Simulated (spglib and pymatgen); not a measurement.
K$_{2}$LiYBr$_{6}$ in Fm-3m

```cif
data_Br24K8Li4Y4
_chemical_formula_sum 'K8 Li4 Y4 Br24'
_space_group_name_H-M_alt 'Fm-3m'
_space_group_IT_number 225
_space_group_name_Hall '-F 4 2 3'
_cell_length_a 11.02717
_cell_length_b 11.02717
_cell_length_c 11.02717
_cell_angle_alpha 90.000
_cell_angle_beta 90.000
_cell_angle_gamma 90.000
loop_
_atom_site_label
_atom_site_type_symbol
_atom_site_symmetry_multiplicity
_atom_site_Wyckoff_symbol
_atom_site_fract_x
_atom_site_fract_y
_atom_site_fract_z
_atom_site_occupancy
K1 K 8 c 0.25000 0.25000 0.25000 1
Li1 Li 4 b 0.50000 0.50000 0.50000 1
Y1 Y 4 a 0.00000 0.00000 0.00000 1
Br1 Br 24 e 0.00000 0.00000 0.25276 1
```

### Question
Do the factor-group analysis of the Γ-point phonons.

### Answer
Point group m-3m, 10 atoms in the primitive cell, 30 modes. Γ = A1g + Eg + T1g + 2T2g + 5T1u + T2u. Acoustic: T1u. IR active: 4T1u. Raman active: A1g + Eg + 2T2g. Silent: T1g + T2u. (Labels as in phonopy's character tables, standard setting.)

The structure is the DFT-relaxed one (GGA, GGA+U or r2SCAN) of Materials Project entry mp-1110898. (spglib and pymatgen; tolerance 0.01 Å.)
